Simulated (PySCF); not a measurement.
Gas-phase reaction: WF5OH + H2 + 2 O2 ⇌ WO2F2 + 3 HOF

Energies from PySCF, thermal terms from the rigid-rotor harmonic-oscillator model, ideal gas at 1 bar. † marks an energy on the PBE0/def2-TZVP geometry and frequencies. MP2 freezes the core. Open shells (unrestricted): O2 (multiplicity 3); the rest are closed-shell singlets. W: scalar-relativistic def2 core potential, no spin-orbit coupling. WF5OH, WO2F2: computed as isolated molecules; such fragments, hydroxides, amides, oligomers or adducts are transient or little studied in the gas. MP2 isn't extrapolated to the basis-set limit; its ΔH°(298 K) is 488.3 kJ in def2-SVP and 417.9 kJ in def2-TZVPP. The harmonic model lacks anharmonicity and excited electronic states, which grow with temperature; levels with a mode under 35 cm⁻¹ are left out. Soft modes under 120 cm⁻¹ make the harmonic entropy rough for WF5OH.

ΔH° and ΔS° at 298 K: HF/def2-TZVP† 702 kJ, 62 J/K; MP2/def2-SVP† 488 kJ, 62 J/K; PBE/def2-TZVP† 483 kJ, 62 J/K; PBE0/def2-QZVP† 506 kJ, 62 J/K.

**Question.** With the heat capacities included, give log10 K (1 bar) at 1000, 1400, 1600, 2000, 2500 K from HF/def2-TZVP†, MP2/def2-SVP†, PBE/def2-TZVP†, PBE0/def2-QZVP†.

**Answer.** 
```
T (K)  HF/def2-TZVP†  MP2/def2-SVP†  PBE/def2-TZVP†  PBE0/def2-QZVP†
-----  -------------  -------------  --------------  ---------------
1000           -34.3          -23.2           -22.9            -24.1
1400           -24.2          -16.2           -16.1            -16.9
1600           -21.1          -14.1           -13.9            -14.7
2000           -16.7          -11.2           -11.0            -11.6
2500           -13.3           -8.8            -8.7             -9.2
```
